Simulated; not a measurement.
# Si1-xGex: energy of mixing

What does it cost to mix the two end members?

Calculated with an electronic-structure code, r2SCAN, PAW files of the set soft_1, cutoff 600 eV, Fermi–Dirac smearing 0.02 eV, k-mesh 4×4×4, no spin polarisation, no spin-orbit coupling.

Each composition is one ordered cell of the diamond structure with 16 sites to fill (x is the share of Ge on the Si sites), chosen so that its near-neighbour pairs are as close to random as the cell allows, with cell and atoms relaxed. The cell at x = 0.125: a = 7.7333 Å, b = 7.7333 Å, c = 7.7338 Å, α = 60.00°, β = 60.00°, γ = 60.00°.

| x | formula | space group | mixing energy for each mixed site (meV) |
| --- | --- | --- | --- |
| 0 | Si | Fd-3m | 0.0 |
| 0.125 | Si7Ge | Amm2 | 4.3 |
| 0.25 | Si3Ge | Cm | 7.9 |
| 0.375 | Si5Ge3 | Cm | 10.0 |
| 0.5 | SiGe | Ama2 | 11.1 |
| 0.625 | Si3Ge5 | Cm | 10.8 |
| 0.875 | SiGe7 | Amm2 | 5.4 |
| 1 | Ge | Fd-3m | 0.0 |

**Question.** Fit the trend and give the value at x = 0.75, a row left out above.

The law is y = (1 − x) y0 + x y1 − b x(1 − x). With w = x(1 − x) and δ the distance of each inner row from the straight line, b = −Σδw/Σw².

```
    x       w     δ
0.125  0.1094   4.3
 0.25  0.1875   7.9
0.375  0.2344  10.0
  0.5  0.2500  11.1
0.625  0.2344  10.8
0.875  0.1094   5.4
```

Σδw = 10.19 and Σw² = 0.2314, so b = −44 meV. At x = 0.75 the law gives 8.3 meV. The run itself gives 9.1 meV, so the estimate misses by 0.8 meV; the fitted rows themselves lie up to 0.6 meV off the law.

The interaction parameter of a regular solution is Ω = −b = 44 meV for each mixed site. It is positive, and Ω/2k_B = 256 K is the top of the miscibility gap in that model, a rough figure that leaves out vibrations, ordering and substrate strain.

One small ordered cell stands for each composition, so a random alloy may differ.

Wall times in the study that this comes from, which may hold more runs than are used here (cell relaxation and bands, r2SCAN, 16 atoms, k-mesh 4×4×4, cutoff 600 eV), on shared hosts:

| formula | hardware | wall time |
| --- | --- | --- |
| Si | 4 threads of Arm Neoverse V1 | 53 s |
| Si7Ge | 4 threads of Arm Neoverse V1 | 2.9 min |
| Si3Ge | 4 threads of Arm Neoverse V1 | 4.1 min |
| Si5Ge3 | 4 threads of Arm Neoverse V2 | 5.5 min |
| SiGe | 4 threads of Arm Neoverse V2 | 4.4 min |
| Si3Ge5 | 4 threads of Arm Neoverse V1 | 7.4 min |
| SiGe3 | 4 threads of Arm Neoverse V2 | 5.9 min |
| SiGe7 | 4 threads of Arm Neoverse V1 | 6.1 min |
| Ge | 4 threads of Arm Neoverse V2 | 88 s |

[Logs are printed without paths, hosts, clocks, repeated set-up lines and the standing remarks that a program may print on its own settings, such as how far it seeks lower states.]
